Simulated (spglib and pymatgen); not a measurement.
An unreduced description of a crystal follows.

```xyz
9
Lattice="2.7268 3.0501 7.3826 0.1998 -4.7558 5.4019 5.2288 0.3753 4.9352" Properties=species:S:1:pos:R:3 pbc="T T T"
Ga     4.7719    -0.8117     7.5673
Ga     2.9624     0.6485     4.1216
Ga     5.3305    -0.9345    12.2368
Ho     2.2444     0.8764     7.1027
Ho     5.2158     1.7950     9.1365
Ho     3.1026    -1.0944    10.1340
Mg     5.3527    -3.5255    11.1271
Mg     2.6302    -2.5555     7.2837
Mg     1.3038    -1.4852     4.7580
```

Question: What is the symmetry of this crystal? Give space group, standard cell and sites.

Answer: Hexagonal, point group -6m2, Pearson symbol hP9; the primitive cell holds 9 atoms. Sites, in one of the equivalent choices of origin:

Space group P-62m (No. 189); a = 7.200 Å, b = 7.200 Å, c = 4.405 Å, α = 90.00°, β = 90.00°, γ = 120.00°

| atom | site | symmetry | x | y | z |
|---|---|---|---|---|---|
| Ho | 3f | m2m | 0.0000 | 0.5739 | 0.0000 |
| Mg | 3g | m2m | 0.7557 | 0.7557 | 0.5000 |
| Ga | 2d | -6.. | 0.3333 | 0.6667 | 0.5000 |
| Ga | 1a | -62m | 0.0000 | 0.0000 | 0.0000 |

Structure: Materials Project mp-1205995, relaxed with DFT. (spglib and pymatgen; tolerance 0.01 Å.)
